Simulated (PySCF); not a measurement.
Gas-phase reaction: 4 InH₂Cl + InH → 2 InCl₂ + 3 InH₃

Computed with PySCF (xtb for GFN2) and rigid-rotor harmonic-oscillator thermochemistry at 1 bar. † marks an energy on the PBE0/def2-TZVP geometry and frequencies; other levels use their own. Open shells (unrestricted): InCl₂ (multiplicity 2); the rest are closed-shell singlets. GFN2 has no spin-polarisation term. In: scalar-relativistic def2 core potential, no spin-orbit coupling. InH₂Cl, InH, InCl₂, InH₃: computed as isolated molecules; such fragments, hydroxides, amides, oligomers or adducts are transient or little studied in the gas.

r2SCAN/def2-TZVP† gives ΔH°(298 K) = 133 kJ.

Task: What do GFN2-xTB, HF/def2-TZVP†, BLYP/def2-TZVP† give?

Result: GFN2-xTB: 142 kJ; HF/def2-TZVP†: 108 kJ; BLYP/def2-TZVP†: 138 kJ. For scale, ΔH°(298 K) is 133 kJ at this level, 157 kJ at ωB97M-V/def2-TZVP†, and runs from 108 to 169 kJ over the 18 levels computed.
